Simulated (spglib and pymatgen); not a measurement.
# Nd₂Si₃Rh: a form to analyse

```cif
data_Nd8Rh4Si12
_chemical_formula_sum 'Nd8 Si12 Rh4'
_space_group_name_H-M_alt 'P63/mmc'
_space_group_IT_number 194
_space_group_name_Hall '-P 6c 2c'
_cell_length_a 8.27760
_cell_length_b 8.27760
_cell_length_c 8.33580
_cell_angle_alpha 90.000
_cell_angle_beta 90.000
_cell_angle_gamma 120.000
loop_
_atom_site_label
_atom_site_type_symbol
_atom_site_symmetry_multiplicity
_atom_site_Wyckoff_symbol
_atom_site_fract_x
_atom_site_fract_y
_atom_site_fract_z
_atom_site_occupancy
Nd1 Nd 2 b 0.00000 0.00000 0.25000 1
Nd2 Nd 6 h 0.50547 0.01094 0.25000 1
Si1 Si 12 k 0.33354 0.16677 0.00245 1
Rh1 Rh 4 f 0.33333 0.66667 0.02406 1
```

**Question.** Which lines does a powder of this crystal give with neutron radiation (λ = 1.5401 Å)?

**Answer.** Simulated powder pattern, neutron, λ = 1.5401 Å (kinematic, ideal powder, no thermal factors, coherent scattering alone; the 30 strongest lines at most, above 1 %, up to 2θ = 90°):

| 2θ (°) | I/Imax (%) | hkl |
|---|---|---|
| 24.81 | 5.5 | (2 0 -2 0) |
| 32.92 | 100 | (2 0 -2 2) |
| 34.58 | 1.0 | (1 0 -1 3) |
| 43.37 | 18 | (0004) |
| 43.69 | 57 | (2 2 -4 0) |
| 50.61 | 3.5 | (2 0 -2 4) |
| 50.89 | 1.4 | (4 0 -4 0) |
| 55.77 | 39 | (4 0 -4 2) |
| 61.25 | 1.1 | (2 0 -2 5) |
| 63.26 | 58 | (2 2 -4 4) |
| 65.68 | 1.9 | (2 1 -3 5) |
| 65.93 | 1.8 | (3 2 -5 3) |
| 69.04 | 2.1 | (4 0 -4 4) |
| 69.28 | 1.7 | (4 2 -6 0) |
| 72.95 | 25 | (2 0 -2 6) |
| 73.41 | 52 | (4 2 -6 2) |
| 80.26 | 23 | (6 0 -6 0) |
| 85.37 | 3.1 | (4 2 -6 4) |
| 85.91 | 1.2 | (2 0 -2 7) |
| 89.07 | 20 | (4 0 -4 6) |

Structure: Materials Project mp-5082, relaxed with DFT. Worked out with spglib and pymatgen to 0.01 Å.
